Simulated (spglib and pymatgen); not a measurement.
Space group C2/m (No. 12); a = 9.0088 Å, b = 13.6650 Å, c = 7.9328 Å, α = 90.00°, β = 101.45°, γ = 90.00°

```csv
atom,site,symmetry,x,y,z
Rb,4g,2,0.0000,0.2542,0.0000
Rb,4h,2,0.5000,0.1789,0.5000
Rb,4i,m,0.1122,0.0000,0.3550
In,4i,m,0.1759,0.5000,0.1478
S,8j,1,0.3013,0.3528,0.2755
S,4i,m,0.3996,0.0000,0.1776
```

### Question
Which lines does a powder of this crystal give with Fe Kα radiation (λ = 1.93735 Å)?

### Answer
Simulated powder pattern, Fe Kα, λ = 1.93735 Å (kinematic, ideal powder, no thermal factors, no anomalous dispersion; the 30 strongest lines at most, above 1 %, up to 2θ = 90°):

| 2θ (°) | I/Imax (%) | hkl |
|---|---|---|
| 15.01 | 23 | (110) |
| 16.30 | 34 | (020) |
| 18.97 | 100 | (-1 1 1) |
| 30.08 | 37 | (-1 3 1) |
| 30.29 | 75 | (220) |
| 30.30 | 68 | (-1 1 2) |
| 32.48 | 85 | (131) |
| 32.94 | 64 | (040) |
| 33.32 | 80 | (022) |
| 34.62 | 48 | (-2 0 2) |
| 35.83 | 71 | (221) |
| 36.08 | 35 | (041) |
| 38.49 | 39 | (-2 2 2) |
| 39.21 | 95 | (-3 1 1) |
| 42.30 | 85 | (132) |
| 42.60 | 30 | (202) |
| 42.81 | 41 | (-2 4 1) |
| 44.03 | 35 | (-1 1 3) |
| 46.14 | 41 | (330) |
| 50.34 | 25 | (060) |
| 51.52 | 26 | (-1 5 2) |
| 54.93 | 42 | (420) |
| 57.50 | 24 | (-4 2 2) |
| 57.75 | 29 | (-3 5 1) |
| 58.09 | 24 | (-2 4 3) |
| 60.72 | 32 | (261) |
| 62.41 | 39 | (024) |
| 66.18 | 20 | (402) |
| 67.69 | 19 | (441) |
| 73.03 | 20 | (-4 0 4) |

Coordinates from mp-22303 of the Materials Project (computed, not measured). (spglib and pymatgen; tolerance 0.01 Å.)
